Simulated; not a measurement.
Input (MP2/6-31G*):

Input for the program:
```yaml
crystal:
  periodic: [false, false, false]
  atoms:
    - {symbol: C, position_ang: [-0.74683800, -0.53630000, -0.36925800]}
    - {symbol: C, position_ang: [0.72524700, -0.23913100, -0.16123600]}
    - {symbol: F, position_ang: [1.08082500, 0.95417200, -0.65747400]}
    - {symbol: F, position_ang: [1.45009300, -1.18144500, -0.80347800]}
    - {symbol: F, position_ang: [1.07505300, -0.27012900, 1.13233800]}
    - {symbol: Cl, position_ang: [-1.78840800, 0.65674800, 0.44347400]}
    - {symbol: H, position_ang: [-0.96299800, -1.52088400, 0.03624000]}
    - {symbol: H, position_ang: [-0.95825400, -0.51463100, -1.43480700]}
basis:
  gaussian:
    orbitals: 6-31G*
total_charge: 1
magnetization: {spin_polarized: true, initial_magnetization: 1}
correlation: {method: mp2, electrons: outside_noble_gas}
```

Output:

```
Functional definition: HF
integrals: 0.07 GiB planned
899 factors; integrals over basis functions are off by at most 8.2e-4 eV
mean field: 0.41 GiB planned
mean field evaluation 1: about -22696.8324 eV, gradient 3.8e1 eV
mean field evaluation 2: about -22696.8472 eV, gradient 3.8e1 eV
mean field evaluation 4: about -22702.3901 eV, gradient 3.3e0 eV
mean field evaluation 8: about -22702.5777 eV, gradient 1.9e-1 eV
mean field evaluation 16: about -22702.4796 eV, gradient 1.0e-1 eV
mean field evaluation 32: about -22702.4855 eV, gradient 6.5e-1 eV
mean field evaluation 64: about -22702.4799 eV, gradient 1.3e-6 eV
mean field -22702.57847428 eV, -834.3043705693 hartree, gradient 3.9e-6 eV, S^2 0.758195; 7 other end points of the search recorded, 0 dependent functions left out
10 core orbitals not correlated
reference -22702.57847428 eV, -834.3043705693 hartree; 19, 18 occupied and 69, 70 virtual orbitals, 899 factors
second order -23.78083568 eV of doubles, -0.00000000 eV of singles
Total energy: -22726.35930996 eV, -835.1783001613 hartree
```

The dipole moment of an ion depends on the origin.

The geometry given is a B3LYP-D3(BJ)/def2-TZVP minimum of the species of charge 0 and multiplicity 1, not of this state.
